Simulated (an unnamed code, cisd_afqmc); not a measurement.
Species: C2H2, charge 0, singlet.
wB97X-D3(BJ)/def2-SVP geometry:
```xyz
4

C     -0.6968    -0.2213    -0.0955
C      0.4637     0.1525     0.1999
H      1.4616     0.4747     0.4740
H     -0.0634    -0.0621    -1.1005
```

Total energies in cc-pVDZ, 10 correlated electrons, 2 frozen orbitals. Radicals and triplets start from unrestricted determinants; spin-orbit coupling is neglected. Correlated methods leave the cores frozen. No relativity. AFQMC is phaseless with a CISD trial state; ± is one standard error, without the phaseless bias. Outlying blocks are dropped, and bars are widened where a walk drifts. Over all cases where full CI ran beside it in this data, AFQMC minus full CI had a median of +0.1 mEh and passed +0.4 mEh in a tenth of the cases.

```json
[
 {"method": "HF", "program": "unnamed code", "energy (Eh)": "-76.75197", "minus AFQMC/CISD (mEh)": "286.2 ± 0.2"},
 {"method": "MP2", "program": "unnamed code", "energy (Eh)": "-77.00349", "minus AFQMC/CISD (mEh)": "34.6 ± 0.2"},
 {"method": "CCSD", "program": "unnamed code", "energy (Eh)": "-77.02501", "minus AFQMC/CISD (mEh)": "13.1 ± 0.2"},
 {"method": "CCSD(T)", "program": "unnamed code", "energy (Eh)": "-77.03704", "minus AFQMC/CISD (mEh)": "1.1 ± 0.2"},
 {"method": "AFQMC/CISD", "program": "cisd_afqmc", "energy (Eh)": "-77.0381 ± 0.0002", "minus AFQMC/CISD (mEh)": "0.0"}
]
```

The unnamed code is a first-principles code.
